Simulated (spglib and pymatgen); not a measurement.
# RbLu(WO4)2 structure problem

An unreduced description of a crystal follows.

```yaml
crystal:
  lattice:
    - [-10.20591, -5.15192, 5.67160]
    - [5.35142, 5.15192, 0.00000]
    - [-5.35142, 5.15192, 0.00000]
  atoms:
    - { symbol: Lu, position: [0.65170, 0.88703, 0.21983] }
    - { symbol: Lu, position: [0.15170, 0.93541, 0.76821] }
    - { symbol: O, position: [0.34181, 0.96920, 0.23401] }
    - { symbol: O, position: [0.28298, 0.23576, 0.36288] }
    - { symbol: O, position: [0.46159, 0.85324, 0.75403] }
    - { symbol: O, position: [0.20358, 0.99384, 0.03634] }
    - { symbol: O, position: [0.52042, 0.58668, 0.62516] }
    - { symbol: O, position: [0.70358, 0.67078, 0.21328] }
    - { symbol: O, position: [0.36388, 0.00301, 0.58605] }
    - { symbol: O, position: [0.59982, 0.82860, 0.95170] }
    - { symbol: O, position: [0.09982, 0.15166, 0.77476] }
    - { symbol: O, position: [0.84181, 0.61134, 0.37615] }
    - { symbol: O, position: [0.93952, 0.54107, 0.62363] }
    - { symbol: O, position: [0.02042, 0.39880, 0.93728] }
    - { symbol: O, position: [0.43952, 0.81943, 0.40199] }
    - { symbol: O, position: [0.78298, 0.42364, 0.05076] }
    - { symbol: O, position: [0.86388, 0.28137, 0.36441] }
    - { symbol: O, position: [0.96159, 0.21110, 0.61189] }
    - { symbol: Rb, position: [0.65170, 0.46259, 0.79539] }
    - { symbol: Rb, position: [0.15170, 0.35985, 0.19265] }
    - { symbol: W, position: [0.62924, 0.33343, 0.29541] }
    - { symbol: W, position: [0.12924, 0.83737, 0.29935] }
    - { symbol: W, position: [0.67416, 0.98507, 0.68869] }
    - { symbol: W, position: [0.17416, 0.48901, 0.69263] }
```

**Question.** What is the symmetry of this crystal? Give space group, standard cell and sites.

**Answer.** Monoclinic, point group 2/m, Pearson symbol mS48; the primitive cell holds 24 atoms. Sites, in one of the equivalent choices of origin:

Space group C2/c (No. 15); a = 10.7028 Å, b = 10.3038 Å, c = 7.4655 Å, α = 90.00°, β = 130.56°, γ = 90.00°

```
atom  site  symmetry       x       y       z
----  ----  --------  ------  ------  ------
Rb      4e         2  0.0000  0.1986  0.7500
Lu      4e         2  0.0000  0.2258  0.2500
W       8f         1  0.1966  0.4980  0.2275
O       8f         1  0.3111  0.0711  0.0599
O       8f         1  0.2128  0.1561  0.6187
O       8f         1  0.0188  0.3892  0.4622
O       8f         1  0.1308  0.0885  0.1981
```

The structure is the DFT-relaxed one (GGA, GGA+U or r2SCAN) of Materials Project entry mp-1209359. Analysis: spglib and pymatgen, 0.01 Å.
